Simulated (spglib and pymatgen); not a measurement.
Here is the system:

```
Y(Al2Fe)4
1.0
   -4.35440     4.35440     2.49601
    4.35440    -4.35440     2.49601
    4.35440     4.35440    -2.49601
Y Al Fe
1 8 4
Direct
  0.00000   0.00000   0.00000
  0.00000   0.34192   0.34192
  0.00000   0.65808   0.65808
  0.34192   0.00000   0.34192
  0.65808   0.00000   0.65808
  0.50000   0.27766   0.77766
  0.50000   0.72234   0.22234
  0.27766   0.50000   0.77766
  0.72234   0.50000   0.22234
  0.50000   0.50000   0.50000
  0.50000   0.00000   0.00000
  0.00000   0.00000   0.50000
  0.00000   0.50000   0.00000
```

**Question.** What is the symmetry of this crystal? Give space group, standard cell and sites.

**Answer.** Tetragonal, point group 4/mmm, Pearson symbol tI26; the primitive cell holds 13 atoms. Sites, in one of the equivalent choices of origin:

Space group I4/mmm (No. 139); a = b = 8.709 Å, c = 4.992 Å, α = β = γ = 90.00°

```json
[
 {"atom": "Y", "site": "2a", "symmetry": "4/mmm", "x": "0.0000", "y": "0.0000", "z": "0.0000"},
 {"atom": "Al", "site": "8i", "symmetry": "m2m.", "x": "0.0000", "y": "0.3419", "z": "0.0000"},
 {"atom": "Al", "site": "8j", "symmetry": "m2m.", "x": "0.0000", "y": "0.2223", "z": "0.5000"},
 {"atom": "Fe", "site": "8f", "symmetry": "..2/m", "x": "0.2500", "y": "0.2500", "z": "0.2500"}
]
```

Coordinates from mp-4656 of the Materials Project (computed, not measured). (spglib and pymatgen; tolerance 0.01 Å.)
